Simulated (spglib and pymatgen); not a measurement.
The cell below is in an arbitrary setting: basis, origin, orientation and order of atoms are not standard.

```
CELL_PARAMETERS angstrom
      2.46306    -4.43235    -3.35168
      6.36995     1.39563     2.83549
      2.62410    -1.61277     4.06115
ATOMIC_POSITIONS crystal
  Au 0.69539 0.53035 0.91123
  Au 0.95049 0.03035 0.58563
  Au 0.19539 0.03035 0.08877
  Au 0.45049 0.53035 0.41437
  Au 0.70559 0.03035 0.08877
  Au 0.20559 0.53035 0.91123
  Tm 0.45049 0.03035 0.59572
  Tm 0.95049 0.53035 0.40428
```

### Question
Find the space group, the conventional cell and the occupied Wyckoff positions.

### Answer
Orthorhombic, point group mmm, Pearson symbol oP8; the primitive cell holds 8 atoms. Sites, in one of the equivalent choices of origin:

Space group Pmmn, origin choice 1 (No. 59); a = 4.958 Å, b = 6.078 Å, c = 5.097 Å, α = 90.00°, β = 90.00°, γ = 90.00°

| atom | site | symmetry | x | y | z |
|---|---|---|---|---|---|
| Tm | 2a | mm2 | 0.0000 | 0.0000 | 0.3457 |
| Au | 2b | mm2 | 0.0000 | 0.5000 | 0.3356 |
| Au | 4e | m.. | 0.5000 | 0.2449 | 0.1612 |

Coordinates from mp-568247 of the Materials Project (computed, not measured). Analysis: spglib and pymatgen, 0.01 Å.
